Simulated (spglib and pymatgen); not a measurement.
Simulated powder pattern, Co Kα, λ = 1.79026 Å (kinematic, ideal powder, no thermal factors, no anomalous dispersion; the 14 strongest lines at most, above 1 %, up to 2θ = 90°):

```tsv
2θ (°)	I/Imax (%)
29.17	100
31.83	77
32.54	75
40.57	16
42.84	12
52.94	46
54.35	42
59.19	31
60.48	15
66.51	12
66.90	11
68.15	12
68.36	10
82.43	11
```

Question: Which structure gives this pattern?
(A) SnF2, P2₁2₁2₁ (No. 19), a = 4.9017 Å, b = 5.1635 Å, c = 8.4276 Å, α = β = γ = 90.00°
(B) SnO, P4/nmm, origin choice 1 (No. 129), a = b = 3.8137 Å, c = 4.8869 Å, α = β = γ = 90.00°
(C) SnF2, P4₁2₁2 (No. 92), a = b = 5.0408 Å, c = 8.4347 Å, α = β = γ = 90.00°
(D) SnS2, P-3m1 (No. 164), a = b = 3.6743 Å, c = 6.2288 Å, α = β = 90.00°, γ = 120.00°

Answer: A, SnF2, P2₁2₁2₁ (No. 19), a = 4.9017 Å, b = 5.1635 Å, c = 8.4276 Å, α = β = γ = 90.00°

Other candidates: SnF2, DFT-relaxed, Materials Project mp-7457; SnS2, DFT-relaxed, Materials Project mp-1170; SnO, DFT-relaxed, Materials Project mp-2097.

The structure is the DFT-relaxed one (GGA, GGA+U or r2SCAN) of Materials Project entry mp-7456. By spglib and pymatgen, symprec 0.01 Å.
